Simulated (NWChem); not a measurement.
|  | SMILES | formula | geometry optimised at |
|---|---|---|---|
| A | c1ccsc1F | C4H3FS | B3LYP/6-31G* (spherical d) |
| B | C/C=C(/F)C | C4H7F | PBE0/def2-SVP |
| C | [AsH3] | AsH3 | PBE0-D3(BJ)/def2-TZVP |
| D | O1CO[Si]1(O)Cl | CH3ClO3Si | PBE-D3(BJ)/def2-SVP |

Rank by lowest singlet excitation energy, lowest first, as NWChem gives it at Hartree-Fock/3-21G, CIS. Flexible species stand in one conformer each, which need not be the lowest.

A (6.59 eV), C (8.19 eV), B (8.62 eV), D (9.68 eV)
